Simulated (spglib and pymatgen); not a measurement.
Space group P3m1 (No. 156); a = b = 3.2861 Å, c = 37.4474 Å, α = β = 90.00°, γ = 120.00°

```csv
atom,site,symmetry,x,y,z
W,1b,3m.,0.3333,0.6667,0.0939
W,1b,3m.,0.3333,0.6667,0.4697
W,1c,3m.,0.6667,0.3333,0.2818
W,1c,3m.,0.6667,0.3333,0.6575
Se,1b,3m.,0.3333,0.6667,0.7029
Se,1c,3m.,0.6667,0.3333,0.0486
Se,1c,3m.,0.6667,0.3333,0.4244
Se,1c,3m.,0.6667,0.3333,0.1392
Se,1c,3m.,0.6667,0.3333,0.5150
Se,1b,3m.,0.3333,0.6667,0.6122
S,1b,3m.,0.3333,0.6667,0.3229
S,1b,3m.,0.3333,0.6667,0.2407
```

Task: List the strongest reflections for Fe Kα radiation (λ = 1.93735 Å).

Result: Simulated powder pattern, Fe Kα, λ = 1.93735 Å (kinematic, ideal powder, no thermal factors, no anomalous dispersion; the 30 strongest lines at most, above 1 %, up to 2θ = 90°):

```json
[
 {"2θ (°)": "2.96", "I/Imax (%)": "100", "hkl": "(0001)"},
 {"2θ (°)": "5.93", "I/Imax (%)": "27", "hkl": "(0002)"},
 {"2θ (°)": "8.90", "I/Imax (%)": "4.3", "hkl": "(0003)"},
 {"2θ (°)": "14.86", "I/Imax (%)": "16", "hkl": "(0005)"},
 {"2θ (°)": "17.86", "I/Imax (%)": "3.5", "hkl": "(0006)"},
 {"2θ (°)": "39.80", "I/Imax (%)": "3.4", "hkl": "(1 0 -1 0)"},
 {"2θ (°)": "40.28", "I/Imax (%)": "1.0", "hkl": "(0 1 -1 2)+(1 0 -1 2)"},
 {"2θ (°)": "40.87", "I/Imax (%)": "1.5", "hkl": "(1 0 -1 3)+(0 1 -1 3)"},
 {"2θ (°)": "42.71", "I/Imax (%)": "2.0", "hkl": "(1 0 -1 5)+(0 1 -1 5)"},
 {"2θ (°)": "43.94", "I/Imax (%)": "1.1", "hkl": "(0 1 -1 6)+(1 0 -1 6)"},
 {"2θ (°)": "46.95", "I/Imax (%)": "9.1", "hkl": "(1 0 -1 8)+(0 1 -1 8)"},
 {"2θ (°)": "50.62", "I/Imax (%)": "1.1", "hkl": "(1 0 -1 10)+(0 1 -1 10)"},
 {"2θ (°)": "57.17", "I/Imax (%)": "5.4", "hkl": "(0 1 -1 13)+(1 0 -1 13)"},
 {"2θ (°)": "59.60", "I/Imax (%)": "1.9", "hkl": "(1 0 -1 14)+(0 1 -1 14)"},
 {"2θ (°)": "72.25", "I/Imax (%)": "2.5", "hkl": "(1 1 -2 0)"},
 {"2θ (°)": "74.25", "I/Imax (%)": "1.7", "hkl": "(1 1 -2 5)"}
]
```

Structure: Materials Project mp-1028686, relaxed with DFT. By spglib and pymatgen, symprec 0.01 Å.
